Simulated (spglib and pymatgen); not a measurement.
# KMoPClO₅: a form to analyse

Space group P4/nmm, origin choice 1 (No. 129); a = b = 6.554 Å, c = 7.430 Å, α = β = γ = 90.00°

```tsv
atom	site	symmetry	x	y	z
K	2b	-4m2	0.5000	0.5000	0.5000
Mo	2c	4mm	0.5000	0.0000	0.0953
P	2a	-4m2	0.0000	0.0000	0.0000
Cl	2c	4mm	0.5000	0.0000	0.4450
O	8i	.m.	0.1863	0.0000	0.1284
O	2c	4mm	0.0000	0.5000	0.1338
```

Task: Which reflections appear in the electron diffraction pattern down [210]?

Result: one of each Friedel pair, out to 0.79 1/Å (kinematic intensities, thin crystal, no double diffraction; above 0.5 % of the strongest):

| hkl | g (1/Å) | d (Å) | I (%) |
|---|---|---|---|
| 001 | 0.135 | 7.430 | 36 |
| 002 | 0.269 | 3.715 | 100 |
| 003 | 0.404 | 2.477 | 41 |
| 1 -2 2 | 0.435 | 2.301 | 1.2 |
| 1 -2 -2 | 0.435 | 2.301 | 1.2 |
| 1 -2 3 | 0.529 | 1.892 | 7.6 |
| 1 -2 -3 | 0.529 | 1.892 | 7.6 |
| 004 | 0.538 | 1.858 | 8.6 |
| 005 | 0.673 | 1.486 | 21 |
| 2 -4 0 | 0.682 | 1.465 | 34 |
| 2 -4 2 | 0.734 | 1.363 | 15 |
| 2 -4 -2 | 0.734 | 1.363 | 15 |
| 1 -2 5 | 0.754 | 1.325 | 8.7 |
| 1 -2 -5 | 0.754 | 1.325 | 8.7 |
| 2 -4 3 | 0.793 | 1.261 | 1.2 |
| 2 -4 -3 | 0.793 | 1.261 | 1.2 |

The structure is the DFT-relaxed one (GGA, GGA+U or r2SCAN) of Materials Project entry mp-554960. By spglib and pymatgen, symprec 0.01 Å.
